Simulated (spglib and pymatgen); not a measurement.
This cell was written in a non-standard basis with a shifted origin.

```xyz
12
Lattice="-3.9533 -7.1994 -1.4444 -7.9267 -2.5070 -0.6546 0.6415 5.1296 -2.9197" Properties=species:S:1:pos:R:3 pbc="T T T"
As    -6.6708    -0.4948    -2.7935
As    -2.3646    -3.3286    -0.7879
As    -3.5998     0.2010    -3.6422
As    -1.2804    -0.2866    -1.2416
As    -7.2204    -5.1398    -2.2911
As    -8.3046    -8.1818    -1.8374
As    -5.5865     2.5472    -3.2473
As    -4.6841    -2.8410    -3.1884
Co    -4.9588    -5.1635    -2.9372
Co    -6.9455    -2.8172    -2.5423
Co    -8.9222    -6.4169    -3.2645
Co    -2.9822    -1.5638    -2.2150
```

Determine the space group and list the independent atoms.

Orthorhombic, point group mmm, Pearson symbol oP6; the primitive cell holds 6 atoms. Sites, in one of the equivalent choices of origin:

Space group Pnnm (No. 58); a = 5.0637 Å, b = 5.8564 Å, c = 3.0997 Å, α = 90.00°, β = 90.00°, γ = 90.00°

```json
[
 {"atom": "Co", "site": "2a", "symmetry": "..2/m", "x": "0.0000", "y": "0.0000", "z": "0.0000"},
 {"atom": "As", "site": "4g", "symmetry": "..m", "x": "0.1873", "y": "0.3653", "z": "0.0000"}
]
```

Coordinates from mp-1018672 of the Materials Project (computed, not measured). (spglib and pymatgen; tolerance 0.01 Å.)
